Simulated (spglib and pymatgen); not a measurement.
# KNbCl₆ structure problem

The cell below is in an arbitrary setting: basis, origin, orientation and order of atoms are not standard.

```cif
data_Cl12K2Nb2
_chemical_formula_sum 'Cl12 K2 Nb2'
_space_group_name_H-M_alt 'P 1'
_space_group_IT_number 1
_cell_length_a 12.70238
_cell_length_b 7.36501
_cell_length_c 10.40049
_cell_angle_alpha 135.117
_cell_angle_beta 65.743
_cell_angle_gamma 125.437
loop_
_space_group_symop_operation_xyz
  'x, y, z'
loop_
_atom_site_label
_atom_site_type_symbol
_atom_site_fract_x
_atom_site_fract_y
_atom_site_fract_z
_atom_site_occupancy
Cl1 Cl 0.88443 0.38443 0.17609 1
Cl2 Cl 0.88167 0.45911 0.71812 1
Cl3 Cl 0.61479 0.64923 0.44642 1
Cl4 Cl 0.11479 0.14223 0.94148 1
Cl5 Cl 0.65345 0.68896 0.94584 1
Cl6 Cl 0.38443 0.94631 0.21181 1
Cl7 Cl 0.38167 0.86611 0.66978 1
Cl8 Cl 0.38460 0.41226 0.67461 1
Cl9 Cl 0.88460 0.91882 0.71329 1
Cl10 Cl 0.38688 0.41573 0.21518 1
Cl11 Cl 0.15345 0.17982 0.44206 1
Cl12 Cl 0.88688 0.91991 0.17272 1
K1 K 0.10823 0.57939 0.44958 1
K2 K 0.60823 0.19895 0.93832 1
Nb1 Nb 0.38441 0.40007 0.44139 1
Nb2 Nb 0.88441 0.93063 0.94651 1
```

Task: Determine the space group and list the independent atoms.

Result: Monoclinic, point group 2, Pearson symbol mP16; the primitive cell holds 16 atoms. Sites, in one of the equivalent choices of origin:

Space group P2₁ (No. 4); a = 7.339 Å, b = 10.349 Å, c = 7.365 Å, α = γ = 90.00°, β = 90.03°

```tsv
atom	site	symmetry	x	y	z
K	2a	1	0.7444	0.2190	0.3154
Nb	2a	1	0.2474	0.9952	0.2373
Cl	2a	1	0.0212	0.9976	0.4767
Cl	2a	1	0.2481	0.7642	0.2473
Cl	2a	1	0.0179	0.9952	0.0131
Cl	2a	1	0.4807	0.9953	0.0161
Cl	2a	1	0.2525	0.2255	0.2510
Cl	2a	1	0.5242	0.4924	0.5223
```

The structure is the DFT-relaxed one (GGA, GGA+U or r2SCAN) of Materials Project entry mp-675801. By spglib and pymatgen, symprec 0.01 Å.
